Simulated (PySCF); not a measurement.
Gas-phase reaction: Al₂H₆ + 2 NH₃ ⇌ 2 AlH₃.NH₃

Energies from PySCF, thermal terms from the rigid-rotor harmonic-oscillator model, ideal gas at 1 bar. † marks an energy on the PBE0/def2-TZVP geometry and frequencies; other levels use their own. CCSD(T) freezes the core. 6-31G* has spherical d functions here. All species are closed-shell singlets. Adducts (AlH₃.NH₃) have no counterpoise correction, and HF, PBE, BLYP, B3LYP and PBE0 lack dispersion. Al₂H₆, AlH₃.NH₃: computed as isolated molecules; such fragments, hydroxides, amides, oligomers or adducts are transient or little studied in the gas. CCSD(T) isn't extrapolated to the basis-set limit; its ΔH°(298 K) is -123.7 kJ in def2-SVP and -88.7 kJ in def2-TZVPP. The harmonic model lacks anharmonicity and excited electronic states, which grow with temperature; levels with a mode under 35 cm⁻¹ are left out.

| level | ΔE electronic, kJ | ΔH°(298 K), kJ | ΔS°(298 K), J/K | ΔG°(800 K), kJ |
|---|---|---|---|---|
| BLYP/def2-TZVP† | -81 | -72 | -120 | 22 |
| CCSD(T)/def2-TZVPP† | -98 | -89 | -120 | 5 |
| HF/6-31G* | -136 | -126 | -118 | -34 |
| M06-2X/def2-TZVP† | -101 | -92 | -120 | 2 |
| PBE/def2-SVP | -130 | -121 | -121 | -27 |
| PBE0/def2-QZVP† | -87 | -78 | -120 | 16 |
| r2SCAN/def2-TZVP† | -96 | -87 | -120 | 7 |
| LDA/def2-TZVP† | -113 | -104 | -120 | -10 |
| ωB97M-V/def2-TZVP† | -104 | -95 | -120 | -1 |
| ωB97X-V/def2-TZVP† | -103 | -94 | -120 | 0 |
ΔH° is lowest at HF/6-31G* and highest at BLYP/def2-TZVP†. No reference value is set beside these.
